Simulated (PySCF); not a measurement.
Gas-phase reaction: 2 InCl + InHCl₂ = InH + 2 InCl₂

Computed with PySCF and rigid-rotor harmonic-oscillator thermochemistry at 1 bar. † marks an energy on the PBE0/def2-TZVP geometry and frequencies; other levels use their own. MP2 and CCSD(T) freeze the core. Open shells (unrestricted): InCl₂ (multiplicity 2); the rest are closed-shell singlets. B3LYP is the form with VWN-RPA correlation. In: scalar-relativistic def2 core potential, no spin-orbit coupling. InHCl₂, InH, InCl₂: computed as isolated molecules; such fragments, hydroxides, amides, oligomers or adducts are transient or little studied in the gas. MP2 isn't extrapolated to the basis-set limit; its ΔH°(298 K) is 263.7 kJ in def2-SVP and 308.1 kJ in def2-TZVPP. CCSD(T) isn't extrapolated to the basis-set limit; its ΔH°(298 K) is 267.8 kJ in def2-SVP and 288.0 kJ in def2-TZVPP. The harmonic model lacks anharmonicity and excited electronic states, which grow with temperature; levels with a mode under 35 cm⁻¹ are left out. Soft modes under 120 cm⁻¹ make the harmonic entropy rough for InHCl₂, InCl₂.

```tsv
level	ΔE electronic, kJ	ΔH°(298 K), kJ	ΔS°(298 K), J/K	ΔG°(600 K), kJ
B3LYP/def2-TZVP†	283	278	26	262
BLYP/def2-TZVP†	278	272	26	257
CCSD(T)/def2-SVP†	273	268	26	252
CCSD(T)/def2-TZVPP†	294	288	26	273
MP2/def2-TZVPP†	314	308	26	293
PBE/def2-SVP	270	264	28	247
PBE0/def2-SVP†	274	269	26	253
r2SCAN/def2-TZVP†	271	266	26	250
ωB97M-V/def2-TZVP†	291	285	26	270
ωB97X-V/def2-TZVP†	293	288	26	273
```
ΔH° is lowest at PBE/def2-SVP and highest at MP2/def2-TZVPP†. No reference value is set beside these.
